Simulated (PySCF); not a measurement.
Gas-phase reaction: S + CS ⇌ CS₂

Method: PySCF energies (xtb for GFN2) plus ideal-gas RRHO corrections (1 bar). The comparison is the NASA 1993 polynomial table, which mixes measured and estimated data. † marks an energy on the PBE0/def2-TZVP geometry and frequencies; other levels use their own. CCSD(T) freezes the core. Open shells (unrestricted): S (multiplicity 3, electronic degeneracy 9); the rest are closed-shell singlets. GFN2 has no spin-polarisation term. Spin-orbit splitting is ignored; it lowers the true energy and changes the entropy of S. B3LYP is the form with VWN-RPA correlation. CCSD(T) isn't extrapolated to the basis-set limit; its ΔH°(298 K) is -400.4 kJ in def2-SVP and -424.1 kJ in def2-TZVPP. The harmonic model lacks anharmonicity and excited electronic states, which grow with temperature; levels with a mode under 35 cm⁻¹ are left out. The table's entry may be an old estimate for CS (not checked at source). Warning, large T1 diagnostic: CS, CS₂ (CCSD(T)/def2-SVP†).

ΔH° and ΔS° at 298 K: table -440 kJ, -140 J/K; B3LYP/def2-TZVP† -457 kJ, -144 J/K; CCSD(T)/def2-SVP† -400 kJ, -144 J/K; GFN2-xTB -510 kJ, -140 J/K.

Q: With the heat capacities included, give log10 K at 500, 600, 800, 1400, 1800 K for each.

A: 
| T (K) | table | B3LYP/def2-TZVP† | CCSD(T)/def2-SVP† | GFN2-xTB |
|---|---|---|---|---|
| 500 | 38.6 | 40.3 | 34.3 | 46.0 |
| 600 | 31.0 | 32.3 | 27.3 | 37.1 |
| 800 | 21.3 | 22.3 | 18.6 | 26.0 |
| 1400 | 9.0 | 9.5 | 7.4 | 11.7 |
| 1800 | 5.4 | 5.7 | 4.1 | 7.5 |
Ten kJ in ΔG° is worth 1.04 decades in K at 500 K and 0.29 at 1800 K. Holding ΔH° and ΔS° at their 298 K values would give 5.4 (table), 5.8 (B3LYP/def2-TZVP†), 4.1 (CCSD(T)/def2-SVP†) at 1800 K.
